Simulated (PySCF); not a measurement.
Gas-phase reaction: ZnI2 + Cl2 = ZnCl2 + I2

Method: PySCF energies plus ideal-gas RRHO corrections (1 bar). † marks an energy on the PBE0/def2-TZVP geometry and frequencies; other levels use their own. CCSD(T) freezes the core. All species are closed-shell singlets. B3LYP is the form with VWN-RPA correlation. I: scalar-relativistic def2 core potential, no spin-orbit coupling. Zn: all electrons, no relativistic terms. CCSD(T) isn't extrapolated to the basis-set limit; its ΔH°(298 K) is -129.6 kJ in def2-SVP and -251.0 kJ in def2-TZVPP. The harmonic model lacks anharmonicity and excited electronic states, which grow with temperature; levels with a mode under 35 cm⁻¹ are left out. Soft modes under 120 cm⁻¹ make the harmonic entropy rough for ZnI2, ZnCl2.

ΔH° and ΔS° at 298 K: B3LYP/def2-TZVP† -120 kJ, -2 J/K; CCSD(T)/def2-TZVPP† -251 kJ, -2 J/K; PBE/def2-SVP -114 kJ, -1 J/K.

### Question
With the heat capacities included, give log10 K (1 bar) at 500, 600, 800, 1000, 1600 K from B3LYP/def2-TZVP†, CCSD(T)/def2-TZVPP†, PBE/def2-SVP.

### Answer
| T (K) | B3LYP/def2-TZVP† | CCSD(T)/def2-TZVPP† | PBE/def2-SVP |
|---|---|---|---|
| 500 | 12.5 | 26.1 | 11.8 |
| 600 | 10.4 | 21.7 | 9.8 |
| 800 | 7.8 | 16.3 | 7.3 |
| 1000 | 6.2 | 13.0 | 5.9 |
| 1600 | 3.8 | 8.1 | 3.6 |
